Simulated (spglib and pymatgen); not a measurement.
Ce2SbS5Br: a form to analyse

Space group Pnma (No. 62); a = 8.8592 Å, b = 5.4869 Å, c = 17.7300 Å, α = 90.00°, β = 90.00°, γ = 90.00°

| atom | site | symmetry | x | y | z |
|---|---|---|---|---|---|
| Ce | 4c | .m. | 0.2231 | 0.7500 | 0.0297 |
| Ce | 4c | .m. | 0.1551 | 0.7500 | 0.2997 |
| Sb | 4c | .m. | 0.4865 | 0.2500 | 0.3288 |
| S | 8d | 1 | 0.1554 | 0.0593 | 0.6733 |
| S | 4c | .m. | 0.0202 | 0.2500 | 0.8448 |
| S | 4c | .m. | 0.0748 | 0.2500 | 0.0411 |
| S | 4c | .m. | 0.2128 | 0.2500 | 0.3576 |
| Br | 4c | .m. | 0.0963 | 0.7500 | 0.4721 |

Primitive lattice vectors (Å):
```
 8.8592   0.0000   0.0000
 0.0000   5.4869   0.0000
 0.0000   0.0000  17.7300
```

### Question
Give the reciprocal lattice vectors (with 2π) and the volume of the Brillouin zone.

### Answer
rows in 1/Å:
```
0.7092  0.0000  0.0000
0.0000  1.1451  0.0000
0.0000  0.0000  0.3544
```

Zone volume 0.2878 Å⁻³.

### Question
How many irreducible k-points remain of a Γ-centred 4×6×2 mesh, with time reversal?

### Answer
24 of 48.

Structure: Materials Project mp-629511, relaxed with DFT. Analysis: spglib and pymatgen, 0.01 Å.
